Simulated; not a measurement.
# 1T-MnBrI bilayer (AA) in a perpendicular field, part 3 of 4

What dipole does a perpendicular field induce in the 1T-MnBrI bilayer (AA), and does the gap follow? A positive field points along +c.

Plane-wave DFT, PBE-D3(BJ), built-in PAW.

So far, gap along the path (eV): step 3 (atoms held, field 0) 0.893; step 4 (field 0.03 V/Å) 0.852; step 5 (field -0.03 V/Å) 0.933; step 6 (field 0.15 V/Å) 0.691.

### Step 7. Single point, field 0.25 V/Å

input.yaml

```yaml
crystal:
  lattice:
    - [3.9591914138, 0.0, 0.0]
    - [-1.9795957069, 3.4287603428, 0.0]
    - [0.0, 0.0, 27.6341684436]
  atoms:
    - { symbol: I, position: [0.6666666667, 0.3333333333, 0.3256837642], spin: 0.12 }
    - { symbol: Mn, position: [0.0, 0.0, 0.3881899706], spin: 4.38 }
    - { symbol: Br, position: [0.3333333333, 0.6666666667, 0.4403683878], spin: 0.1 }
    - { symbol: I, position: [0.6666666667, 0.3333333333, 0.5594760059], spin: -0.12 }
    - { symbol: Mn, position: [0.0, 0.0, 0.6218210251], spin: -4.39 }
    - { symbol: Br, position: [0.3333333333, 0.6666666667, 0.6743162358], spin: -0.1 }
magnetization:
  spin_polarized: true
kpoints:
  mp_grid: { grid: [18, 18, 1] }
  band_path:
    path: [[0, 0, 0], [0.5, 0, 0], [0.33333333, 0.33333333, 0], [0, 0, 0]]
    npoints: 16
hamiltonian:
  xc: pbe
  dispersion: d3bj
scf:
  occupations: { method: fermi_dirac, width: 0.05 }
  convergence: { dr2_threshold: 1.0e-10 }
efield:
  axis: 3
  dipole_correction: true
  ramp_position: 0.9602
  ramp_width: 0.0727
  amplitude: 0.25
output:
  write_potential: true
  write_density: true
  volumetric_format: npy
```

Launch:

```console
dft run input.yaml --threads 4 --pin off --max-ram 12288MiB --backend cpu --events-out ev --progress --plain --runs-dir out
```

Numbers of over 12 decimals in the logs are rounded to 6 here.

Output:

```text
[...]
Crystal: 6 atoms, lattice volume = 375.137 Å³
Basis set: ecut = 420 eV, 7377 PW (Γ)
Bands: 53, of which v1, the nominal top of the filled ones, is band 39 counted from 1 (38 counted from 0)
Symmetry: 6 space group operations
k-points: 37 of 324 (time reversal used)
[...]
Starting moments: Σ|m| = 9.21 μB on 6 of 6 sites
[...]
k-point 1 ↑: bands = [... 35 lower, -0.6941, -0.5820, -0.2612, -0.1554, 1.8303, 1.8571, 2.0128, 2.7945, ... 10 higher]
  k-point 2 ↑: bands = [... 35 lower, -1.0596, -0.6873, -0.5590, -0.2117, 1.8152, 1.9377, 2.0962, 2.6698, ... 10 higher]
  k-point 36 ↓: bands = [... 35 lower, -1.7597, -1.6521, -0.5172, -0.1377, 1.5135, 1.6167, 1.7338, 2.0369, ... 10 higher]
[key lines of the parts left out:]
SCF converged after 15 iterations
Magnetization: -0.0000 μB (39.0000 up, 39.0000 down)
Free energy (F): -28395.071797 eV
Fermi energy:    0.664125 eV
Dipole field:    D = 0.076207 V/Å  (p = 0.157988 e·Å, saw-weighted, corrected)
```

It took 45 s on 4 threads of Intel Xeon Platinum 8559C (Emerald Rapids), shared host; peak memory 1.9 GiB.

The dipole is 0.158 e·Å, 0.188 e·Å from its value without field, and the gap 0.560 eV.

### Step 8. Atoms held, field -0.25 V/Å

Edit input.yaml of step 7 so:

```diff
@@ -30,4 +30,6 @@
   ramp_width: 0.0727
-  amplitude: 0.25
+  amplitude: -0.25
 output:
+  dos: { projected: true, e_range: [-6, 5] }
+  bader: true
   write_potential: true
@@ -35 +37,2 @@
   volumetric_format: npy
+  elf: true
```

Output:

```text
[...]
Crystal: 6 atoms, lattice volume = 375.137 Å³
Basis set: ecut = 420 eV, 7377 PW (Γ)
Bands: 53, of which v1, the nominal top of the filled ones, is band 39 counted from 1 (38 counted from 0)
Symmetry: 6 space group operations
k-points: 37 of 324 (time reversal used)
[...]
Starting moments: Σ|m| = 9.21 μB on 6 of 6 sites
[...]
--- Bader charges: 6 sites ---
  site symbol  charge [e]  shift [e]    m [muB]
     0      I     -0.5065     0.0004     0.2492
     1     Mn      1.1359     0.0010     4.5389
     2     Br     -0.6307     0.0006     0.1958
     3      I     -0.5037     0.0004    -0.2384
     4     Mn      1.1362     0.0010    -4.5403
     5     Br     -0.6311     0.0006    -0.2051
  estimated error of the sums over rays = 4.2e-4 e
[key lines of the parts left out:]
SCF converged after 15 iterations
Magnetization: -0.0000 μB (39.0000 up, 39.0000 down)
Free energy (F): -28395.086859 eV
Fermi energy:    0.709413 eV
Dipole field:    D = -0.105036 V/Å  (p = -0.217755 e·Å, saw-weighted, corrected)
```

It took 55 s on 4 threads; peak memory 1.9 GiB.

The dipole is -0.218 e·Å, -0.188 e·Å from its value without field, and the gap 0.878 eV.

### Step 9. Response, atoms held

This step: plane-wave DFT, PBE-D3(BJ), built-in PAW; response to a field along the normal, atoms held.

The dipoles give the slope, and the difference of two potentials shows where the field is screened.

Numbers from this step:

```yaml
equivalent_conductor_thickness_p_eps_0ae: 10.01 Å
distance_between_the_outer_atoms: 9.634 Å
```

The dipole of the cell by applied field:

| applied field (V/Å) | dipole of the cell (e·Å) |
| --- | --- |
| -0.250 | -0.218 |
| -0.030 | -0.0527 |
| 0.000 | -0.0302 |
| 0.030 | -0.00770 |
| 0.150 | 0.0825 |
| 0.250 | 0.158 |

The total moment by applied field:

| applied field (V/Å) | total moment (μB) |
| --- | --- |
| -0.250 | -1.8e-7 |
| -0.030 | -1.7e-7 |
| 0.000 | -1.1e-7 |
| 0.030 | -6.7e-8 |
| 0.150 | -1.0e-8 |
| 0.250 | -2.1e-9 |

Local field over the applied field, running mean. From the potentials at -0.03 and 0.03 V/Å; running mean over 2.5 Å. The local field over applied field by z:

| z (Å) | local field over applied field |
| --- | --- |
| 5 | 0.995 |
| 6 | 0.957 |
| 7 | 0.769 |
| 8 | 0.429 |
| 9 | 0.151 |
| 10 | 0.116 |
| 11 | 0.140 |
| 12 | 0.196 |
| 13 | 0.352 |
| 14 | 0.386 |
| 15 | 0.221 |
| 16 | 0.111 |
| 17 | 0.130 |
| 18 | 0.168 |
| 19 | 0.326 |
| 20 | 0.649 |
| 21 | 0.913 |
| 22 | 0.989 |
| 23 | 0.999 |

Electrons, planar mean, per unit field. Table of induced electron density by z:

| z (Å) | induced electron density (e/Å³ per V/Å) |
| --- | --- |
| 4.5 | 6.5e-6 |
| 5.0 | 2.2e-5 |
| 5.5 | 6.8e-5 |
| 6.0 | 2.0e-4 |
| 6.5 | 5.6e-4 |
| 7.0 | 0.00141 |
| 7.5 | 0.00285 |
| 8.0 | 0.00333 |
| 8.5 | 0.00138 |
| 9.0 | 7.9e-4 |
| 9.5 | -8.0e-5 |
| 10.0 | -0.00128 |
| 10.5 | -5.4e-4 |
| 11.0 | 7.2e-4 |
| 11.5 | 5.8e-4 |
| 12.0 | -5.3e-4 |
| 12.5 | -0.00136 |
| 13.0 | -0.00253 |
| 13.5 | -0.00105 |
| 14.0 | 0.00151 |
| 14.5 | 0.00263 |
| 15.0 | 0.00133 |
| 15.5 | 6.1e-4 |
| 16.0 | -1.8e-4 |
| 16.5 | -0.00128 |
| 17.0 | -5.0e-4 |
| 17.5 | 7.7e-4 |
| 18.0 | 5.5e-4 |
| 18.5 | -6.6e-4 |
| 19.0 | -0.00154 |
| 19.5 | -0.00336 |
| 20.0 | -0.00260 |
| 20.5 | -0.00117 |
| 21.0 | -4.3e-4 |
| 21.5 | -1.5e-4 |
| 22.0 | -4.6e-5 |
| 22.5 | -1.4e-5 |
| 23.0 | -3.9e-6 |
| 23.5 | -1.1e-6 |

By hand: between -0.03 and 0.03 V/Å the dipole changes by 0.04504 e·Å, a slope of 0.7506 e·Å²/V. A perfect conductor of thickness t has p = ε₀AEt, so t = 180.95 × 0.7506 / 13.575 = 10.01 Å (e/ε₀ = 180.95 V·Å, A in Å²).

The induced dipole is that of a conductor 10.01 Å thick.

### Step 10. Relaxing in the field, field 0.1 V/Å

This step: plane-wave DFT, PBE-D3(BJ), built-in PAW.

Now the atoms may follow the field. A weak field makes forces of meV/Å to tens of meV/Å, so the force tolerance is set well below the usual one.

Edit input.yaml of step 8 so:

```diff
@@ -15,6 +15,3 @@
 kpoints:
-  mp_grid: { grid: [18, 18, 1] }
-  band_path:
-    path: [[0, 0, 0], [0.5, 0, 0], [0.33333333, 0.33333333, 0], [0, 0, 0]]
-    npoints: 16
+  mp_grid: { grid: [12, 12, 1] }
 hamiltonian:
@@ -30,6 +27,7 @@
   ramp_width: 0.0727
-  amplitude: -0.25
+  amplitude: 0.1
+relax:
+  f_tol: 0.001
+  max_steps: 60
 output:
-  dos: { projected: true, e_range: [-6, 5] }
-  bader: true
   write_potential: true
@@ -37,2 +35 @@
   volumetric_format: npy
-  elf: true
```

Output:

```text
[...]
Crystal: 6 atoms, lattice volume = 375.137 Å³
Basis set: ecut = 420 eV, 7377 PW (Γ), exchange–correlation on 54×54×384 points (8 copies of the dense FFT grid, shifted against one another)
Bands: 53, of which v1, the nominal top of the filled ones, is band 39 counted from 1 (38 counted from 0)
Symmetry: 6 space group operations
k-points: 19 of 144 (time reversal used)
[...]
Starting moments: Σ|m| = 9.21 μB on 6 of 6 sites
[...]
SCF iter  15: F=-28395.056458 eV  HF=-28395.056458 eV  |F-HF|=1.82e-11  |Δ(HF+E_count)|=  5.02e-10  Δρ=7.48e-8 (↑7.39e-8 ↓7.48e-8)  dr2=6.22e-11  dr2_m=4.49e-12  M=-0.000 μB ∫|m|=9.970 μB  ethr=1.00e-12  p=0.045 e·Å  D=2.17e-2 V/Å  ΔV_dip=-0.60 eV  dr2_dipole=3.73e-13  V_vac-E_F(+/−)=5.83/3.93 eV  ⟨swp⟩=5.7  Hψ=9802  notcnv=0
SCF 1 converged in 15 iterations: F = -28395.056458 eV  dr2 = 6.22e-11
[...]
relax step   1: F+E_penalty+E_count = -28395.05645763 eV  Δ(F+E_penalty+E_count) = +0.000e0 eV  max|allowed force component| = 3.370e-2 eV/Å  Δτ_max = 0.0000 Å  (15 SCF iters, accepted)
[...]
SCF iter  10: F=-28395.056608 eV  HF=-28395.056608 eV  |F-HF|=7.28e-12  |Δ(HF+E_count)|=  4.73e-11  Δρ=4.87e-8 (↑4.79e-8 ↓4.87e-8)  dr2=3.35e-11  dr2_m=3.15e-12  M=-0.000 μB ∫|m|=9.970 μB  ethr=1.00e-12  p=0.049 e·Å  D=2.36e-2 V/Å  ΔV_dip=-0.65 eV  dr2_dipole=1.82e-12  V_vac-E_F(+/−)=5.80/3.95 eV  ⟨swp⟩=5.0  Hψ=9812  notcnv=0
SCF 2 converged in 10 iterations: F = -28395.056608 eV  dr2 = 3.35e-11
relax step   2: F+E_penalty+E_count = -28395.05660799 eV  Δ(F+E_penalty+E_count) = -1.504e-4 eV  max|allowed force component| = 7.703e-3 eV/Å  Δτ_max = 0.0055 Å  (10 SCF iters, accepted)
SCF iter   1: F=—  HF=-28395.056452 eV  |F-HF|=—  |Δ(HF+E_count)|=         —  Δρ=1.24e-4 (↑1.16e-4 ↓1.24e-4)  dr2=4.84e-5  dr2_m=2.65e-5  M=-0.000 μB ∫|m|=9.970 μB  β_m=0.30  ethr=5.20e-6  p=0.049 e·Å  D=2.36e-2 V/Å  ΔV_dip=-0.65 eV  dr2_dipole=2.72e-6  V_vac-E_F(+/−)=5.80/3.95 eV  ⟨swp⟩=2.3  Hψ=3594  notcnv=0  defer=253
[...]
SCF iter   9: F=-28395.056614 eV  HF=-28395.056614 eV  |F-HF|=2.55e-11  |Δ(HF+E_count)|=  2.00e-10  Δρ=6.51e-8 (↑5.47e-8 ↓6.51e-8)  dr2=2.74e-11  dr2_m=7.55e-12  M=-0.000 μB ∫|m|=9.970 μB  ethr=1.00e-12  p=0.048 e·Å  D=2.33e-2 V/Å  ΔV_dip=-0.64 eV  dr2_dipole=3.12e-14  V_vac-E_F(+/−)=5.80/3.95 eV  ⟨swp⟩=5.8  Hψ=9302  notcnv=0
SCF 3 converged in 9 iterations: F = -28395.056614 eV  dr2 = 2.74e-11
relax step   3: F+E_penalty+E_count = -28395.05661418 eV  Δ(F+E_penalty+E_count) = -6.197e-6 eV  max|allowed force component| = 5.792e-3 eV/Å  Δτ_max = 0.0047 Å  (9 SCF iters, accepted)
SCF iter   1: F=—  HF=-28395.056487 eV  |F-HF|=—  |Δ(HF+E_count)|=         —  Δρ=5.45e-5 (↑5.45e-5 ↓4.92e-5)  dr2=8.73e-6  dr2_m=4.90e-6  M=-0.000 μB ∫|m|=9.970 μB  β_m=0.30  ethr=1.20e-7  p=0.048 e·Å  D=2.33e-2 V/Å  ΔV_dip=-0.64 eV  dr2_dipole=1.69e-7  V_vac-E_F(+/−)=5.80/3.94 eV  ⟨swp⟩=2.7  Hψ=4192  notcnv=0  defer=253
[...]
SCF iter   8: F=-28395.056622 eV  HF=-28395.056622 eV  |F-HF|=2.91e-11  |Δ(HF+E_count)|=  1.60e-10  Δρ=5.95e-8 (↑4.74e-8 ↓5.95e-8)  dr2=2.83e-11  dr2_m=6.22e-12  M=-0.000 μB ∫|m|=9.970 μB  ethr=1.00e-12  p=0.048 e·Å  D=2.32e-2 V/Å  ΔV_dip=-0.64 eV  dr2_dipole=1.73e-13  V_vac-E_F(+/−)=5.80/3.94 eV  ⟨swp⟩=6.0  Hψ=9267  notcnv=0
SCF 4 converged in 8 iterations: F = -28395.056622 eV  dr2 = 2.83e-11
relax step   4: F+E_penalty+E_count = -28395.05662179 eV  Δ(F+E_penalty+E_count) = -7.609e-6 eV  max|allowed force component| = 2.803e-4 eV/Å  Δτ_max = 0.0021 Å  (8 SCF iters, accepted)
[...]
the band table was solved once a step of the walk had ended and its energy, with any forces and stress, was formed, with the checks that follow a solve (12479 applications of the Hamiltonian). They found nothing against the state; the energy, forces and stress were not computed again (output.eigenvalues in the input reference)
[...]
SCF converged after 8 iterations
Stability not checked: this state was not tested for a lower state beside it, because the mixer in use, unlike msr1, does not test its closes by its own steps (another_mixer; see scf.mixing.algorithm and scf.lower_state_search)
Magnetization: -0.0000 μB (39.0000 up, 39.0000 down)
Absolute magnetization: 9.9694 μB (∫|ρ↑−ρ↓|, with the PAW one-centre terms)
[...]
Per-site moments (μB) at R_I (Å): [(0.117931, 1.182947), (4.382614, 1.113670), (0.100119, 1.113670), (-0.115326, 1.181825), (-4.386904, 1.115550), (-0.101801, 1.115550)]
Free energy (F): -28395.056622 eV
[...]
Internal energy: -28395.056601 eV  (E = F + TS)
E sigma→0 (E₀):  -28395.056611 eV
Entropy (-TS):   -0.000021 eV (-0.003 meV/atom)
Fermi energy:    0.681261 eV
Dipole field:    D = 0.023219 V/Å  (p = 0.048136 e·Å, saw-weighted, corrected)
Work function:   not extracted (applied field tilts the vacuum); planar V_es + V_field profile in the machine report
[...]
--- Forces (eV/Å), atoms counted from 1 ---
  atom   1  I      0.00000000    -0.00000000    -0.00008383
  atom   2  Mn    -0.00000000    -0.00000000    -0.00012412
  atom   3  Br     0.00000000     0.00000000    -0.00027143
  atom   4  I      0.00000000    -0.00000000     0.00028002
  atom   5  Mn     0.00000000    -0.00000000     0.00010496
  atom   6  Br     0.00000000     0.00000000     0.00009281
  max |Σ_I F_I| component: 1.59e-6 eV/Å
--- Band table (eV; the first three rows and the last of 38) ---
  k-point 0 ↑: bands = [... 35 lower, -0.6214, -0.6214, 0.0080, 0.0080, 1.7172, 1.7172, 1.8746, 2.7789, ... 10 higher]
  k-point 1 ↑: bands = [... 35 lower, -0.9384, -0.7052, -0.2606, -0.0393, 1.7177, 1.7841, 1.9442, 2.6344, ... 10 higher]
  k-point 2 ↑: bands = [... 35 lower, -1.2999, -0.9089, -0.7137, -0.1421, 1.6668, 1.9304, 2.0788, 2.4701, ... 10 higher]
  k-point 18 ↓: bands = [... 35 lower, -1.8652, -1.7598, -0.6280, -0.2370, 1.6357, 1.7392, 1.8581, 2.1620, ... 10 higher]
--- Relaxed structure (4 steps of the walk, 4 accepted, 0 SCFs on fresh bases) ---
  F+E_penalty+E_count = -28395.05662179 eV   max|allowed force component| = 2.803e-4 eV/Å
  atoms:
    - { symbol: I, position: [0.666667, 0.333333, 0.325654] }
    - { symbol: Mn, position: [1.1719104773083488e-19, 0, 0.388321] }
    - { symbol: Br, position: [0.333333, 0.666667, 0.440308] }
    - { symbol: I, position: [0.666667, 0.333333, 0.559423] }
    - { symbol: Mn, position: [0, 0, 0.621926] }
    - { symbol: Br, position: [0.333333, 0.666667, 0.674223] }
```

It took 41 s on 4 threads; peak memory 1.2 GiB.

Hardly anything moved in the relaxation; the energy changed by under 0.2 meV an atom.

This step gave:

```
site moments            : 0.1179, 4.383, 0.1001, -0.1153, -4.387, -0.1018 μB
dipole along the normal : 0.04814 e·Å
```

The relaxation took 4 steps and lowered the energy by 1.6e-4 eV; the largest force on the free atoms ends at 2.8e-4 eV/Å.

The dipole is 0.0481 e·Å, 0.0784 e·Å from its value without field, and the gap on the mesh 0.776 eV.

### Step 11. Relaxing in the field, field -0.1 V/Å

The opposite sign, again from the field-free geometry; the difference of the two cancels what relaxes without a field.

Edit input.yaml of step 10 so:

```diff
@@ -27,3 +27,3 @@
   ramp_width: 0.0727
-  amplitude: 0.1
+  amplitude: -0.1
 relax:
```

Output:

```text
[...]
Crystal: 6 atoms, lattice volume = 375.137 Å³
Basis set: ecut = 420 eV, 7377 PW (Γ), exchange–correlation on 54×54×384 points (8 copies of the dense FFT grid, shifted against one another)
Bands: 53, of which v1, the nominal top of the filled ones, is band 39 counted from 1 (38 counted from 0)
Symmetry: 6 space group operations
[...]
atoms:
    - { symbol: I, position: [0.666667, 0.333333, 0.325694] }
    - { symbol: Mn, position: [-1.252141748829212e-19, 0, 0.388050] }
    - { symbol: Br, position: [0.333333, 0.666667, 0.440424] }
    - { symbol: I, position: [0.666667, 0.333333, 0.559532] }
    - { symbol: Mn, position: [0, 0, 0.621727] }
    - { symbol: Br, position: [0.333333, 0.666667, 0.674428] }
[key lines of the parts left out:]
SCF converged after 8 iterations
Magnetization: -0.0000 μB (39.0000 up, 39.0000 down)
Free energy (F): -28395.062662 eV
Fermi energy:    0.689731 eV
Dipole field:    D = -0.052351 V/Å  (p = -0.108532 e·Å, saw-weighted, corrected)
```

Run time: 47 s. Hardware: 4 threads; peak memory 1.2 GiB.

No atom moved by 0.005 Å in the relaxation.

This step gave:

| Property | Result |
| --- | --- |
| site moments | 0.1190, 4.385, 0.09880, -0.1166, -4.389, -0.1007 μB |
| dipole along the normal | -0.1085 e·Å |

The relaxation took 5 steps and lowered the energy by 1.6e-4 eV; the largest force on the free atoms ends at 2.3e-4 eV/Å.

The dipole is -0.109 e·Å, -0.0783 e·Å from its value without field, and the gap on the mesh 1.010 eV.

### Step 12. Response, atoms relaxed

This step: plane-wave DFT, PBE-D3(BJ), built-in PAW; response to a field along the normal, atoms relaxed.

The same analysis on the two relaxed runs holds the ionic part too; their mesh is coarser, so small differences from the held value can come from that.

Numbers from this step:

```yaml
equivalent_conductor_thickness_p_eps_0ae: 10.44 Å
distance_between_the_outer_atoms: 9.637 Å
```

Dipole of the cell against applied field:

| applied field (V/Å) | dipole of the cell (e·Å) |
| --- | --- |
| -0.1000 | -0.109 |
| 0.1000 | 0.0481 |

Total moment against applied field:

| applied field (V/Å) | total moment (μB) |
| --- | --- |
| -0.1000 | -3.6e-7 |
| 0.1000 | -3.0e-8 |

Local field over the applied field, running mean. From the potentials at -0.1 and 0.1 V/Å; running mean over 2.5 Å. The local field over applied field by z:

z (Å), local field over applied field and a bar from the least value:
```
        5      0.995 ##############################
        6      0.955 #############################
        7      0.757 ########################
        8      0.456 ################
        9      0.317 #############
       10     -0.185 
       11     -0.057 ###
       12      0.187 #########
       13      0.492 #################
       14      0.316 #############
       15      0.342 #############
       16      0.076 #######
       17     -0.177 
       18      0.140 ########
       19      0.536 ##################
       20      0.617 ####################
       21      0.873 ###########################
       22      0.987 ##############################
       23      0.999 ##############################
```

Electrons, planar mean, per unit field. Table of induced electron density by z:

z (Å), induced electron density (e/Å³ per V/Å) and a bar from the least value:
```
      4.5     0.0000 ###############
      5.0     0.0000 ###############
      5.5     0.0001 ###############
      6.0     0.0002 ###############
      6.5     0.0006 ###############
      7.0     0.0015 ###############
      7.5     0.0033 ###############
      8.0     0.0049 ################
      8.5     0.0100 ################
      9.0     0.0000 ###############
      9.5    -0.0117 #############
     10.0    -0.0250 ##########
     10.5    -0.0829 
     11.0     0.0866 ##############################
     11.5     0.0229 ###################
     12.0     0.0017 ###############
     12.5    -0.0023 ##############
     13.0    -0.0077 #############
     13.5    -0.0023 ##############
     14.0     0.0028 ###############
     14.5     0.0075 ################
     15.0     0.0273 ####################
     15.5    -0.0048 ##############
     16.0    -0.0236 ##########
     16.5    -0.0259 ##########
     17.0    -0.0539 #####
     17.5     0.0680 ###########################
     18.0     0.0196 ##################
     18.5     0.0006 ###############
     19.0    -0.0045 ##############
     19.5    -0.0125 ############
     20.0    -0.0052 ##############
     20.5    -0.0017 ##############
     21.0    -0.0005 ###############
     21.5    -0.0002 ###############
     22.0    -0.0001 ###############
     22.5     0.0000 ###############
     23.0     0.0000 ###############
```

The induced dipole is that of a conductor 10.44 Å thick.

[end of part 3 of 4]

[Logs are printed without paths, hosts, clocks, repeated set-up lines and the standing remarks that a program may print on its own settings, such as how far it seeks lower states.]

[Hosts, paths, dates, database ids (printed as entryN), source tags and the programs' standing remarks are cut or masked in the printed files.]

[Maps of the electrostatic potential energy from the program leave out the sawtooth potential of an applied field or a dipole correction, so their vacuum need not be flat; planar profiles and work functions include it.]
